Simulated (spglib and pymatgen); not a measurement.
An unreduced description of a crystal follows.

```
CeGePt
1.0
    7.55643    -0.26162    -0.75435
   -6.13578    10.14959    11.55590
    7.74129    -3.56107     2.24173
Ce Ge Pt
8 8 8
Direct
  0.02560   0.25548   0.13867
  0.35355   0.50197   0.13867
  0.75983   0.00197   0.63867
  0.59480   0.75548   0.63867
  0.51858   0.74846   0.13867
  0.26552   0.50197   0.63867
  0.84786   0.00197   0.13867
  0.08778   0.24846   0.63867
  0.50050   0.35528   0.13867
  0.73802   0.59597   0.63867
  0.55002   0.40797   0.63867
  0.37536   0.90797   0.13867
  0.31950   0.85528   0.63867
  0.61288   0.14866   0.63867
  0.56336   0.09597   0.13867
  0.79388   0.64866   0.13867
  0.83018   0.35700   0.63867
  0.86919   0.39160   0.13867
  0.02345   0.89160   0.63867
  0.12012   0.64694   0.63867
  0.99326   0.85700   0.13867
  0.08993   0.61234   0.13867
  0.28320   0.14694   0.13867
  0.24419   0.11234   0.63867
```

What is the symmetry of this crystal? Give space group, standard cell and sites.

Orthorhombic, point group mmm, Pearson symbol oP24; the primitive cell holds 24 atoms. Sites, in one of the equivalent choices of origin:

Space group Pmmn, origin choice 1 (No. 59); a = 4.4606 Å, b = 14.7127 Å, c = 7.5985 Å, α = β = γ = 90.00°

| atom | site | symmetry | x | y | z |
|---|---|---|---|---|---|
| Ce | 4e | m.. | 0.0000 | 0.2465 | 0.2846 |
| Ce | 2b | mm2 | 0.0000 | 0.5000 | 0.2088 |
| Ce | 2a | mm2 | 0.0000 | 0.0000 | 0.2031 |
| Ge | 4e | m.. | 0.0000 | 0.4060 | 0.5873 |
| Ge | 4e | m.. | 0.5000 | 0.3533 | 0.0905 |
| Pt | 4e | m.. | 0.0000 | 0.1104 | 0.5771 |
| Pt | 4e | m.. | 0.5000 | 0.1450 | 0.0815 |

Structure: Materials Project mp-627355, relaxed with DFT. By spglib and pymatgen, symprec 0.01 Å.
